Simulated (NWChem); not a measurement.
```json
[
 {"": "A", "SMILES": "CC(=O)[SiH2]O", "formula": "C2H6O2Si", "geometry optimised at": "B3LYP/6-31G* (spherical d)"},
 {"": "B", "SMILES": "O=CO[SiH](O)O", "formula": "CH4O4Si", "geometry optimised at": "PBE-D3(BJ)/def2-SVP"},
 {"": "C", "SMILES": "C[SiH](F)F", "formula": "CH4F2Si", "geometry optimised at": "PBE0/def2-SVP"},
 {"": "D", "SMILES": "C1CO[SiH2]O1", "formula": "C2H6O2Si", "geometry optimised at": "PBE0/def2-SVP"}
]
```

Problem. Rank by solvation free energy in water, lowest first, as NWChem gives it at B3LYP/6-31G* with SMD on gas-phase geometries. Flexible species stand in one conformer each, which need not be the lowest.

Solution. B (-7.8 kcal/mol), A (-4.2 kcal/mol), D (-3.2 kcal/mol), C (0.2 kcal/mol)
